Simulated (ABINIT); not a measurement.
ABINIT 10.0.3, DFT, PBE, plane waves, JTH v2.0 PBE PAW: ScF3 (from the phase in space group 155, mp-10694), 4 atoms. Basis and mesh were picked for this test and aren't claimed converged.

| Property | Value |
|---|---|
| cell | 4.04, 4.04, 4.04 Å; 90, 90, 90° |
| task | scf |
| ecut | 22 Ha |
| pawecutdg | 44 Ha |
| nband | 24 |
| k mesh (ngkpt) | 6×6×6 |
| shiftk | 0×0×0 |
| nstep | 100 |
| tolvrs | 1e-09 |
| occopt | 1 |
| prtwf | 0 |
| prtden | 0 |
| paral_kgb | 1 |
| ranks over k-points and spins (np_spkpt) | 2 |
| ranks over bands (npband) | 1 |
| ranks over FFT planes (npfft) | 1 |
| bands a rank in one block (bandpp) | 24 |
| wfoptalg | 114 |
| nline | 4 (default) |
| kptopt | 1 (default) |
| k-points after symmetry | 32 |
| bands | 24 |
| symmetry operations | 6 |

Settings of this run: diemac = 12, iprcel = 0, dielng = 1.07748, npulayit = 7, diemix = 0.2, iscf = 17; 2 ranks.

| iteration | deltaE (Ha) | residm | nres2 |
|---|---|---|---|
| 1 | -1.206E+02 | 1.340E-04 | 3.554E+01 |
| 2 | 6.621E-02 | 5.957E-06 | 1.080E+01 |
| 3 | 2.990E-02 | 1.471E-05 | 1.880E+00 |
| 4 | -6.437E-05 | 1.755E-05 | 5.583E-01 |
| 5 | 2.952E-04 | 2.435E-05 | 2.979E-01 |
| 6 | 4.404E-04 | 2.452E-06 | 6.486E-03 |
| 7 | -3.127E-05 | 6.869E-06 | 6.971E-03 |
| 8 | -1.458E-04 | 2.807E-06 | 1.302E-03 |
| 9 | -5.068E-06 | 1.793E-05 | 6.280E-04 |
| 10 | -2.319E-06 | 4.349E-07 | 1.305E-05 |
| 11 | -5.902E-07 | 1.499E-05 | 7.822E-06 |
| 12 | -3.480E-07 | 1.200E-06 | 4.617E-06 |
| 13 | -2.033E-07 | 8.951E-06 | 2.950E-06 |
| 14 | -1.326E-07 | 9.682E-07 | 1.893E-06 |
| 15 | -8.848E-08 | 3.262E-06 | 1.206E-06 |
| 16 | -5.580E-08 | 1.210E-07 | 7.734E-07 |
| 17 | -3.484E-08 | 1.269E-06 | 4.961E-07 |
| 18 | -2.406E-08 | 1.174E-07 | 3.196E-07 |
| 19 | -1.532E-08 | 3.936E-07 | 2.064E-07 |
| 20 | -1.121E-08 | 1.786E-08 | 1.316E-07 |
| 21 | -6.465E-09 | 1.194E-07 | 8.474E-08 |
| 22 | -3.999E-09 | 5.131E-08 | 5.311E-08 |
| 23 | -2.498E-09 | 2.512E-08 | 3.398E-08 |
| 24 | -1.561E-09 | 4.919E-08 | 2.171E-08 |
| 25 | -9.670E-10 | 1.570E-08 | 1.392E-08 |
| 26 | -5.100E-10 | 2.895E-08 | 8.910E-09 |
| 27 | -3.936E-10 | 1.189E-08 | 5.721E-09 |
| 28 | -2.648E-10 | 3.847E-08 | 3.642E-09 |
| 29 | -1.775E-10 | 6.584E-09 | 2.337E-09 |
| 30 | -1.176E-10 | 2.847E-08 | 1.502E-09 |
| 31 | -8.231E-11 | 6.178E-09 | 9.653E-10 |

It converged after 31 SCF iterations.

Problem. Which change of one setting makes this cycle converge in far fewer steps?

Solution. This is not unique; one that fits is diemix = 0.7 (default) (11 SCF iterations), all else kept. The first change moves the result by: energy under 0.001 meV/atom, forces (largest component) under 0.001 meV/Å, pressure under 0.001 GPa. Counts are of single runs.
